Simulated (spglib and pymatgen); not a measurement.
Simulated powder pattern, Cu Kα1, λ = 1.54056 Å (kinematic, ideal powder, no thermal factors, no anomalous dispersion; the 14 strongest lines at most, above 1 %, up to 2θ = 90°):

| 2θ (°) | I/Imax (%) |
|---|---|
| 37.71 | 89 |
| 38.09 | 13 |
| 39.50 | 100 |
| 40.56 | 23 |
| 44.95 | 30 |
| 45.24 | 27 |
| 47.61 | 21 |
| 48.85 | 39 |
| 50.38 | 16 |
| 65.31 | 11 |
| 68.54 | 16 |
| 72.80 | 11 |
| 74.24 | 15 |
| 84.97 | 11 |

Problem. Pick the candidate that matches the pattern.
A. Nb2Co3Ge, P6₃/mmc (No. 194), a = b = 4.8655 Å, c = 7.6201 Å, α = β = 90.00°, γ = 120.00°
B. Nb2Co3Si, P6₃/mmc (No. 194), a = b = 4.8319 Å, c = 7.5130 Å, α = β = 90.00°, γ = 120.00°
C. NbCoAs, Pnma (No. 62), a = 6.3029 Å, b = 3.7254 Å, c = 7.1248 Å, α = β = γ = 90.00°
D. NbCoP, Pnma (No. 62), a = 6.1306 Å, b = 3.5855 Å, c = 6.9307 Å, α = β = γ = 90.00°

Solution. C, NbCoAs, Pnma (No. 62), a = 6.3029 Å, b = 3.7254 Å, c = 7.1248 Å, α = β = γ = 90.00°

Other candidates: NbCoP, DFT-relaxed, Materials Project mp-21449; Nb2Co3Si, DFT-relaxed, Materials Project mp-10366; Nb2Co3Ge, DFT-relaxed, Materials Project mp-1220720.

The structure is the DFT-relaxed one (GGA, GGA+U or r2SCAN) of Materials Project entry mp-1101967. (spglib and pymatgen; tolerance 0.01 Å.)
